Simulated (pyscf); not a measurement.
PySCF, gas phase, ωB97X-D3(BJ)/def2-SVP geometries. MP2 and CC: frozen core, UHF for open shells. ΔMP2 is the change of the MP2 total energy from the triple- to the quadruple-zeta basis.

Problem. For H₂C=CH–CH=O -> H₃C–CH=C=O, a hydrogen shift (singlet surface; C–H broken, C–H formed), PBE/def2-TZVP gives ΔE‡ = 63.7 kcal/mol and ΔE = -3.3 kcal/mol (zero: the reactant's lowest minimum found). In which direction and how far do r²SCAN/def2-TZVP, B3LYP-D3(BJ)/def2-TZVP, CCSD(T)/def2-TZVPP + ΔMP2(QZVPP) move these?

Solution. r²SCAN: ΔE‡ = 68.5 kcal/mol, ΔE = -3.0 kcal/mol; B3LYP-D3(BJ): ΔE‡ = 73.0 kcal/mol, ΔE = -1.0 kcal/mol; CCSD(T): ΔE‡ = 75.4 kcal/mol, ΔE = +0.6 kcal/mol. PBE's barrier lies under all of them, by 4.8 to 11.8 kcal/mol. Its reaction energy lies under all of them, by 0.3 to 4.0 kcal/mol. Low barriers are usual for a GGA, whose delocalisation error favours stretched bonds. This is the saddle that the search found; another between the same sides may lie lower. The CCSD(T) − MP2 part came from the unnamed code, without density fitting, on the same reference.
